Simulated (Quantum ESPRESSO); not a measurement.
Field gradients of K$_{2}$NaSbF$_{6}$ from the PAW reconstruction of the field gradient on a scalar-relativistic PBE ground state (a modified build of Quantum ESPRESSO, JTH datasets), 30 Ha, k-mesh 5×5×5 through Γ:

```
K2NaF6Sb
1.0
    0.00000     4.47544     4.47544
    4.47544     0.00000     4.47544
    4.47544     4.47544     0.00000
K Na Sb F
2 1 1 6
Direct
  0.75000   0.75000   0.75000
  0.25000   0.25000   0.25000
  0.50000   0.50000   0.50000
  0.00000   0.00000   0.00000
  0.75452   0.24548   0.24548
  0.24548   0.75452   0.75452
  0.24548   0.75452   0.24548
  0.75452   0.24548   0.75452
  0.24548   0.24548   0.75452
  0.75452   0.75452   0.24548
```
The geometry is a computed Materials Project entry, not a measured one. It is K2NaSbF6 in Fm-3m; whether this form has been observed was not checked. Stability against distortions was not tested.

Vzz is the sum of three terms, each taken along its main axis: the smooth valence density, the ions (nucleus and frozen core) with the augmentation charges of all other spheres, and the all-electron minus smooth density in the atom's own sphere. The split hangs on the datasets.  Cores are frozen. Against all-electron runs on small test molecules, this scheme's |Vzz| missed by −6 to +4 % (−29 % in KF) on F.

| site | smooth valence density | ions and other spheres | own sphere | Vzz (a.u.) |
|---|---|---|---|---|
| F (atoms 5, 6, 7, 8, 9, 10) | -0.156 | 0.252 | ? | ? |

Question: Complete the blanks.

Answer: 
- F (atoms 5, 6, 7, 8, 9, 10), own sphere: 0.391
- F (atoms 5, 6, 7, 8, 9, 10), Vzz (a.u.): 0.488
